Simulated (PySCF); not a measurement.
Gas-phase reaction: 4 CH₃SiH + H₃SiCCH + C₄H₁₀ (isobutane) = 5 vinylsilane

Energies from PySCF (xtb for GFN2), thermal terms from the rigid-rotor harmonic-oscillator model, ideal gas at 1 bar. † marks an energy on the PBE0/def2-TZVP geometry and frequencies; other levels use their own. MP2 and CCSD(T) freeze the core. All species are closed-shell singlets. CH₃SiH: computed as isolated molecules; such fragments, hydroxides, amides, oligomers or adducts are transient or little studied in the gas. MP2 isn't extrapolated to the basis-set limit. CCSD(T) isn't extrapolated to the basis-set limit.

GFN2-xTB gives ΔH°(298 K) = -425 kJ.

What do CCSD(T)/def2-SVP†, M06-2X/def2-TZVP†, MP2/def2-SVP† give?

CCSD(T)/def2-SVP†: -448 kJ; M06-2X/def2-TZVP†: -440 kJ; MP2/def2-SVP†: -463 kJ. For scale, ΔH°(298 K) is -425 kJ at this level, -449 kJ at ωB97M-V/def2-TZVP†, and runs from -516 to -425 kJ over the 18 levels computed († marks an energy on the PBE0/def2-TZVP geometry).
